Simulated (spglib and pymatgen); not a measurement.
Total pair distribution g(r) of the ideal crystal, all pairs weighted alike, broadened by a Gaussian of σ = 0.08 Å:

```
r (Å) | g(r)
      0.6 |  0.00
      0.7 |  0.01
      0.8 | ## 0.22
      0.9 | ################### 1.63
      1.0 | ############################## 2.63
      1.1 | ########## 0.91
      1.2 | # 0.07
      1.3 |  0.01
      1.4 | ## 0.15
      1.5 | ####### 0.64
      1.6 | ############### 1.32
      1.7 | ##################### 1.82
      1.8 | ########### 1.00
      1.9 | ########## 0.88
      2.0 | ########## 0.86
      2.1 | ####### 0.59
      2.2 | ######## 0.71
      2.3 | ####### 0.63
      2.4 | ####### 0.62
      2.5 | ###### 0.51
      2.6 | ###### 0.49
      2.7 | ############# 1.16
      2.8 | ############### 1.27
      2.9 | ########## 0.84
      3.0 | ########## 0.84
      3.1 | ######### 0.78
      3.2 | ##### 0.43
      3.3 | ### 0.27
      3.4 | ###### 0.49
      3.5 | ######## 0.71
      3.6 | ################ 1.43
      3.7 | ####################### 2.00
      3.8 | ############ 1.09
      3.9 | ############# 1.17
      4.0 | ################## 1.56
      4.1 | ############### 1.33
      4.2 | ############# 1.11
      4.3 | ################ 1.36
      4.4 | ############### 1.31
      4.5 | ############# 1.11
      4.6 | ########## 0.84
      4.7 | ######### 0.78
      4.8 | ########## 0.92
      4.9 | ############ 1.05
      5.0 | ############ 1.05
      5.1 | ############ 1.01
      5.2 | ########## 0.90
      5.3 | ####### 0.60
      5.4 | ######### 0.81
      5.5 | ############### 1.28
      5.6 | ############### 1.27
      5.7 | ########### 0.93
      5.8 | ########### 1.00
      5.9 | ############# 1.15
      6.0 | ########### 0.93
```

Pick the candidate that matches the pair distribution.
A) VAgSeO5, Pbcm (No. 57), a = 4.0781 Å, b = 20.2389 Å, c = 5.2356 Å, α = β = γ = 90.00°
B) VAgH2O4, Pnma (No. 62), a = 7.2447 Å, b = 3.7024 Å, c = 15.8602 Å, α = β = γ = 90.00°
C) Ti2VHO6, P2₁/c (No. 14), a = 8.6542 Å, b = 4.6312 Å, c = 10.1026 Å, α = γ = 90.00°, β = 92.88°
D) VAgTeO5, P2₁/c (No. 14), a = 5.9478 Å, b = 11.5434 Å, c = 6.9006 Å, α = γ = 90.00°, β = 102.69°

B, VAgH2O4, Pnma (No. 62), a = 7.2447 Å, b = 3.7024 Å, c = 15.8602 Å, α = β = γ = 90.00°

Other candidates: VAgTeO5, DFT-relaxed, Materials Project mp-645743; VAgSeO5, DFT-relaxed, Materials Project mp-557135; Ti2VHO6, DFT-relaxed, Materials Project mp-1195787.

Structure: Materials Project mp-24576, relaxed with DFT. (spglib and pymatgen; tolerance 0.01 Å.)
